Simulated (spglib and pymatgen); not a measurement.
**K₂NaCrCl₆ structure problem**

Input:

```
K2NaCrCl6
1.0
    0.00000     5.08720     5.08720
    5.08720     0.00000     5.08720
    5.08720     5.08720     0.00000
K Na Cr Cl
2 1 1 6
Direct
  0.25000   0.25000   0.25000
  0.75000   0.75000   0.75000
  0.50000   0.50000   0.50000
  0.00000   0.00000   0.00000
  0.76836   0.23164   0.23164
  0.23164   0.76836   0.76836
  0.23164   0.76836   0.23164
  0.76836   0.23164   0.76836
  0.23164   0.23164   0.76836
  0.76836   0.76836   0.23164
```

What is the symmetry of this crystal? Give space group, standard cell and sites.

Cubic, point group m-3m, Pearson symbol cF40; the primitive cell holds 10 atoms. Sites, in one of the equivalent choices of origin:

Space group Fm-3m (No. 225); a = 10.174 Å, b = 10.174 Å, c = 10.174 Å, α = 90.00°, β = 90.00°, γ = 90.00°

```
atom  site  symmetry       x       y       z
----  ----  --------  ------  ------  ------
K       8c      -43m  0.2500  0.2500  0.2500
Na      4b      m-3m  0.5000  0.5000  0.5000
Cr      4a      m-3m  0.0000  0.0000  0.0000
Cl     24e      4m.m  0.0000  0.0000  0.2316
```

The structure is the DFT-relaxed one (GGA, GGA+U or r2SCAN) of Materials Project entry mp-1206266. Worked out with spglib and pymatgen to 0.01 Å.
